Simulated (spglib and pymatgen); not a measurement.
Space group R-3m, hexagonal axes (No. 166); a = b = 4.2761 Å, c = 31.5171 Å, α = β = 90.00°, γ = 120.00°

```json
[
 {"atom": "Nd", "site": "3b", "symmetry": "-3m", "x": "0.0000", "y": "0.0000", "z": "0.5000"},
 {"atom": "Al", "site": "6c", "symmetry": "3m", "x": "0.0000", "y": "0.0000", "z": "0.0828"},
 {"atom": "Al", "site": "6c", "symmetry": "3m", "x": "0.0000", "y": "0.0000", "z": "0.3081"},
 {"atom": "Ge", "site": "6c", "symmetry": "3m", "x": "0.0000", "y": "0.0000", "z": "0.2244"},
 {"atom": "Au", "site": "3a", "symmetry": "-3m", "x": "0.0000", "y": "0.0000", "z": "0.0000"}
]
```

All Nd atoms are moved by 0.15 Å along [111], the rest is kept.

### Question
What space group results, and how do the sites split?

### Answer
Triclinic, point group 1 (order 1, from 12), Pearson symbol aP8. Sites in one of the equivalent settings:

Space group P1 (No. 1); a = b = 4.276 Å, c = 10.792 Å, α = β = 78.57°, γ = 60.00°

| atom | site | symmetry | x | y | z |
|---|---|---|---|---|---|
| Nd | 1a | 1 | 0.5094 | 0.5000 | 0.4859 |
| Al | 1a | 1 | 0.0828 | 0.0828 | 0.7517 |
| Al | 1a | 1 | 0.9172 | 0.9172 | 0.2483 |
| Al | 1a | 1 | 0.3081 | 0.3081 | 0.0756 |
| Al | 1a | 1 | 0.6919 | 0.6919 | 0.9244 |
| Ge | 1a | 1 | 0.2244 | 0.2244 | 0.3267 |
| Ge | 1a | 1 | 0.7756 | 0.7756 | 0.6733 |
| Au | 1a | 1 | 0.0000 | 0.0000 | 0.0000 |

Structure: Materials Project mp-12018, relaxed with DFT. Analysis: spglib and pymatgen, 0.01 Å.
